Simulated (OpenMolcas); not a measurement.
An OpenMolcas run on [Cu2(μ-OH)2(NH3)4]2+, a planar model complex in vacuum (2 bridging OH, bridge angle 106°, metal-metal distance 3.14 Å, Cu–OH 1.97 Å; typed geometry, not optimised). The input up to the step in question (lines that open with * are notes):

```
&GATEWAY
Coord
22
Angstrom
Cu    -1.569320     0.000000     0.000000
Cu     1.569320     0.000000     0.000000
O      0.000000     1.182570     0.000000
H      0.000000     2.142570     0.000000
O      0.000000    -1.182570     0.000000
H      0.000000    -2.142570     0.000000
N     -3.004750     1.435430     0.000000
H     -3.286560     1.717240     0.938910
H     -2.711600     2.292210    -0.469460
H     -3.861530     1.142270    -0.469450
N     -3.004750    -1.435430     0.000000
H     -3.286560    -1.717240     0.938910
H     -3.861520    -1.142280    -0.469460
H     -2.711590    -2.292210    -0.469450
N      3.004750     1.435430     0.000000
H      3.286560     1.717240     0.938910
H      3.861520     1.142280    -0.469460
H      2.711590     2.292210    -0.469450
N      3.004750    -1.435430     0.000000
H      3.286560    -1.717240     0.938910
H      2.711600    -2.292210    -0.469460
H      3.861530    -1.142270    -0.469450
Basis = Cu.ANO-RCC-VDZP, O.ANO-RCC-VDZP, H.ANO-RCC-VDZ, N.ANO-RCC-VDZP
Group = NoSym
NoMove
RICD
&SEWARD
* start.h5: active orbitals start as Cu1 3d, Cu2 3d, inactive ones as the lowest guess orbitals orthogonal to them
&RASSCF
FileOrb = start.h5
Spin = 3
NActEl = 18 0 0
Inactive = 48
RAS2 = 10
CIRoot = 25 25 1
Iter = 200 100
OrbListing = nothing
PrWf = 0.1
>> COPY $Project.JobIph JOBCAS2
* open.h5: natural orbitals of that run's lowest root; the 2 singly occupied ones are active
&RASSCF
FileOrb = open.h5
Spin = 3
NActEl = 2 0 0
Inactive = 56
RAS2 = 2
CIRoot = 1 1 1
Iter = 200 100
OrbListing = nothing
PrWf = 0.1
Thrs = 1.0e-9 1.0e-5 1.0e-5
>> COPY $Project.JobIph JOBCAS3
>> COPY JOBCAS3 $Project.JobIph
&CASPT2
IPEA = 0.0
Imaginary = 0.1
Frozen = 16
MaxIter = 60
PrWf = 0.3
Output = brief
Convergence = 1.0e-8
>> COPY $Project.JobMix JOBPT4
>> COPY JOBCAS3 $Project.JobIph
&CASPT2
IPEA = 0.25
Imaginary = 0.1
Frozen = 16
MaxIter = 60
PrWf = 0.3
Output = brief
Convergence = 1.0e-8
>> COPY $Project.JobMix JOBPT5
>> COPY JOBCAS3 $Project.JobIph
&MCPDFT
Func = T:PBE
&RASSCF
FileOrb = cas3.h5
Spin = 1
NActEl = 2 0 0
Inactive = 56
RAS2 = 2
CIRoot = 1 1 1
Iter = 200 100
OrbListing = nothing
PrWf = 0.1
Thrs = 1.0e-9 1.0e-5 1.0e-5
>> COPY $Project.JobIph JOBCAS7
>> COPY JOBCAS7 $Project.JobIph
&CASPT2
IPEA = 0.0
Imaginary = 0.1
Frozen = 16
MaxIter = 60
PrWf = 0.3
Output = brief
Convergence = 1.0e-8
>> COPY $Project.JobMix JOBPT8
>> COPY JOBCAS7 $Project.JobIph
&CASPT2
IPEA = 0.25
Imaginary = 0.1
Frozen = 16
MaxIter = 60
PrWf = 0.3
Output = brief
Convergence = 1.0e-8
>> COPY $Project.JobMix JOBPT9
>> COPY JOBCAS7 $Project.JobIph
&MCPDFT
Func = T:PBE
&SCF
Charge = 2
UHF
Spin = 3
KSDFT = PBE
PrOrb = 0
Iter = 150
FileOrb = cas3.h5
* bs11.h5: the high-spin orbitals with the unpaired ones on the second metal turned to the other spin
&SCF
Charge = 2
UHF
Spin = 1
KSDFT = PBE
PrOrb = 0
Iter = 150
FileOrb = bs11.h5
&SCF
Charge = 2
UHF
Spin = 3
KSDFT = B3LYP
PrOrb = 0
Iter = 150
FileOrb = cas3.h5
```

The trimmed output of the last SCF step:

```
--- Start Module: scf ---

                                                &SCF

   Input section:
      --------------

      Cartesian coordinates in angstrom:
      -----------------------------------------------------
      No.  Label        X            Y            Z
      -----------------------------------------------------
       1   CU1       -1.56932000   0.00000000   0.00000000
       2   CU2        1.56932000   0.00000000   0.00000000
       3   O3         0.00000000   1.18257000   0.00000000
       4   H4         0.00000000   2.14257000   0.00000000
       5   O5         0.00000000  -1.18257000   0.00000000
       6   H6         0.00000000  -2.14257000   0.00000000
       7   N7        -3.00475000   1.43543000   0.00000000
       8   H8        -3.28656000   1.71724000   0.93891000
       9   H9        -2.71160000   2.29221000  -0.46946000
      10   H10       -3.86153000   1.14227000  -0.46945000
      11   N11       -3.00475000  -1.43543000   0.00000000
      12   H12       -3.28656000  -1.71724000   0.93891000
      13   H13       -3.86152000  -1.14228000  -0.46946000
      14   H14       -2.71159000  -2.29221000  -0.46945000
      15   N15        3.00475000   1.43543000   0.00000000
      16   H16        3.28656000   1.71724000   0.93891000
      17   H17        3.86152000   1.14228000  -0.46946000
      18   H18        2.71159000   2.29221000  -0.46945000
      19   N19        3.00475000  -1.43543000   0.00000000
      20   H20        3.28656000  -1.71724000   0.93891000
      21   H21        2.71160000  -2.29221000  -0.46946000
      22   H22        3.86153000  -1.14227000  -0.46945000
      -----------------------------------------------------
      Nuclear repulsion energy = 1068.94391104

   Orbital specifications:
      -----------------------

      Symmetry species               1
                                     a
      Frozen orbitals                0
      Start temperature = 0.500
      End temperature   = 0.010
      Temperature Factor= 0.460
      Deleted orbitals               0
      Total number of orbitals     180
      Number of basis functions    180

      Molecular charge                           2.000

      The same grid will be used for all iterations.

      DFT functional specifications
      -----------------------------
      Using Libxc version: 6.2.2
      Please cite the following reference:
      S. Lehtola, C. Steigemann, M. J.T. Oliveira, and M. A.L. Marques.,  SoftwareX 7, 1–5 (2018) doi:10.1016/j.softx.2017.11.002

      * B3LYP
        - P. J. Stephens, F. J. Devlin, C. F. Chabalowski, and M. J. Frisch.,  J. Phys. Chem. 98, 11623 (1994) doi:10.1021/j100096a001

Convergence information
                               UHF B3LYP      iterations: Energy and convergence statistics

Iter     Tot. B3LYP      One-elec.       Two-elec.     Energy      Max Dij or  Max Fij      DNorm      TNorm      AccCon
         Energy          Energy          Energy        Change      Delta Norm

 The total and one-electron energies are shifted by a value of      3000. a.u.

   1  -666.585368115 -4160.486690940  2424.957411788   0.00E+00    3.99E-01*   7.19E-01*    3.66E+01   5.29E+02   None
   2  -652.750960929 -4637.434556291  2915.739684325   1.38E+01*   1.57E-01*   5.70E-01*    1.72E+01   5.78E+02   EDIIS
   3  -680.108189108 -4308.189222134  2559.137121989  -2.74E+01*   5.21E-01*   4.70E-01*    1.49E+01   5.43E+02   EDIIS
   4  -676.458308900 -4407.930667600  2662.528447663   3.65E+00*   1.32E-01*   2.74E-01*    1.67E+01   5.54E+02   EDIIS
   5  -686.732199536 -4417.680259347  2662.004148773  -1.03E+01*   8.07E-01*   3.23E-01*    1.44E+01   5.54E+02   EDIIS
   6  -614.364204834 -3783.574866298  2100.266750427   7.24E+01*   8.72E-01*   8.32E-02*    3.65E+01   4.90E+02   EDIIS
   7  -681.474046151 -4222.650804528  2472.232847340  -6.71E+01*   5.40E-01*   7.59E-02*    1.65E+01   5.35E+02   EDIIS
   8  -687.099891037 -4340.237315983  2584.193513908  -5.63E+00*   1.72E-01*   9.25E-02*    1.47E+01   5.46E+02   EDIIS
   9  -687.425188674 -4379.192865302  2622.823765591  -3.25E-01*   2.28E-01*   4.29E-02*    1.45E+01   5.50E+02   EDIIS
  10  -687.425974853 -4363.784602995  2607.414717105  -7.86E-04*   5.32E-02*   3.57E-02*    1.45E+01   5.49E+02   EDIIS

       Fermi aufbau procedure completed!
      nOcc(alpha)=   58
      nOcc(beta) =   56

  11  -687.473452688 -4369.613481046  2613.196117320  -4.75E-02*   5.67E-02*   8.87E-03*    1.45E+01   5.49E+02   c2DIIS
  12  -687.470447854 -4372.462860277  2616.048501386   3.00E-03*   2.76E-01*   1.72E-02*    1.45E+01   5.50E+02   QNRc2DIIS
  13  -687.458574597 -4367.610451829  2611.207966195   1.19E-02*   1.87E-01*   3.38E-02*    1.46E+01   5.49E+02   QNRc2DIIS
  14  -687.474471258 -4370.476151067  2614.057768772  -1.59E-02*   8.53E-03*   1.45E-03*    1.45E+01   5.49E+02   QNRc2DIIS
  15  -687.474497481 -4370.836362286  2614.417953767  -2.62E-05*   3.55E-03*   7.06E-04*    1.45E+01   5.49E+02   QNRc2DIIS
  16  -687.474501789 -4370.721539134  2614.303126308  -4.31E-06*   2.03E-03*   2.05E-04*    1.45E+01   5.49E+02   QNRc2DIIS
  17  -687.474502625 -4370.716600460  2614.298186798  -8.36E-07*   6.75E-04    4.16E-05     1.45E+01   5.49E+02   QNRc2DIIS
  18  -687.474502716 -4370.725172227  2614.306758474  -9.03E-08*   2.01E-04    1.63E-05     1.45E+01   5.49E+02   QNRc2DIIS
  19  -687.474502720 -4370.724460885  2614.306047128  -4.10E-09*   5.34E-05    6.04E-06     1.45E+01   5.49E+02   QNRc2DIIS
  20  -687.474502721 -4370.724063875  2614.305650118  -8.21E-10    1.37E-05    1.58E-06     1.45E+01   5.49E+02   QNRc2DIIS

       Convergence after  20 Iterations

 *                                             SCF/KS-DFT Program, Final results                                             *
 *                                                       Final Results                                                       *

::    Total KS-DFT energy                           -3687.4745027206
      One-electron energy                           -7370.7240638755
      Two-electron energy                            2614.3056501178
      Nuclear repulsion energy                       1068.9439110371
      Kinetic energy (interpolated)                  3854.3455704457
      Virial theorem                                    0.9567057326
      Total spin, S(S+1)                                2.0037574596
      Total spin, S                                     1.0012519641
      Max non-diagonal density matrix element           0.0000078924
      Max non-diagonal Fock matrix element              0.0000009252

      No orbitals printed

      No orbitals printed

   Molecular charges:
      ------------------

      Mulliken charges per centre
      ---------------------------

                            CU1                     CU2                     O3                      H4                      O5                      H6
                     alpha        beta       alpha        beta       alpha        beta       alpha        beta       alpha        beta       alpha        beta
      Total       14.4521     13.7696     14.4521     13.7696      4.4780      4.3263      0.3082      0.3039      4.4780      4.3263      0.3082      0.3039
      Total             28.2217                 28.2217                  8.8043                  0.6121                  8.8043                  0.6121

      Charge            0.7783                  0.7783                 -0.8043                  0.3879                 -0.8043                  0.3879

                            N7                      H8                      H9                      H10                     N11                     H12
                     alpha        beta       alpha        beta       alpha        beta       alpha        beta       alpha        beta       alpha        beta
      Total        3.8659      3.7812      0.3371      0.3387      0.3370      0.3381      0.3408      0.3420      3.8659      3.7812      0.3371      0.3387
      Total              7.6472                  0.6758                  0.6752                  0.6828                  7.6472                  0.6758

      Charge           -0.6472                  0.3242                  0.3248                  0.3172                 -0.6472                  0.3242

                            H13                     H14                     N15                     H16                     H17                     H18
                     alpha        beta       alpha        beta       alpha        beta       alpha        beta       alpha        beta       alpha        beta
      Total        0.3408      0.3420      0.3370      0.3381      3.8659      3.7812      0.3371      0.3387      0.3408      0.3420      0.3370      0.3381
      Total              0.6828                  0.6752                  7.6472                  0.6758                  0.6828                  0.6752

      Charge            0.3172                  0.3248                 -0.6472                  0.3242                  0.3172                  0.3248

                            N19                     H20                     H21                     H22
                     alpha        beta       alpha        beta       alpha        beta       alpha        beta
      Total        3.8659      3.7812      0.3371      0.3387      0.3370      0.3381      0.3408      0.3420
      Total              7.6472                  0.6758                  0.6752                  0.6828

      Charge           -0.6472                  0.3242                  0.3248                  0.3172

      Total electronic charge=  114.000000

      Total            charge=    2.000000

   Molecular properties:
      ---------------------

      Charge (e):
                      =    2.0000
      Dipole Moment (debye):
      Origin of the operator (angstrom)=   -0.0000    0.0000    0.0000
                   X= -4.0789E-08               Y= -4.2547E-10               Z=  4.2903E-02           Total=  4.2903E-02
      Center of Charge (angstrom)
                     X=   -0.00000000               Y=   -0.00000000               Z=    0.00446606

--- Stop Module: scf /rc=_RC_ALL_IS_WELL_ ---
```
